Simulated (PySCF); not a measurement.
Gas-phase reaction: SnH4 → SnH2 + 2 H

Computed with PySCF (xtb for GFN2) and rigid-rotor harmonic-oscillator thermochemistry at 1 bar. † marks an energy on the PBE0/def2-TZVP geometry and frequencies; other levels use their own. MP2 and CCSD(T) freeze the core. Open shells (unrestricted): H (multiplicity 2); the rest are closed-shell singlets. GFN2 has no spin-polarisation term. B3LYP is the form with VWN-RPA correlation. Sn: scalar-relativistic def2 core potential, no spin-orbit coupling. SnH2: computed as isolated molecules; such fragments, hydroxides, amides, oligomers or adducts are transient or little studied in the gas. MP2 isn't extrapolated to the basis-set limit. CCSD(T) isn't extrapolated to the basis-set limit.

```tsv
level	ΔH°(298 K), kJ
B3LYP/def2-TZVP†	506
BLYP/def2-TZVP†	487
CCSD(T)/def2-SVP†	501
GFN2-xTB	492
HF/def2-TZVP†	?
MP2/def2-TZVPP†	500
PBE0/def2-SVP†	502
PBE0/def2-TZVP	?
LDA/def2-TZVP†	571
ωB97M-V/def2-TZVP†	?
ωB97X-V/def2-TZVP†	?
```

Complete the blanks.


- HF/def2-TZVP†, ΔH°(298 K), kJ: 411
- PBE0/def2-TZVP, ΔH°(298 K), kJ: 505
- ωB97M-V/def2-TZVP†, ΔH°(298 K), kJ: 520
- ωB97X-V/def2-TZVP†, ΔH°(298 K), kJ: 526
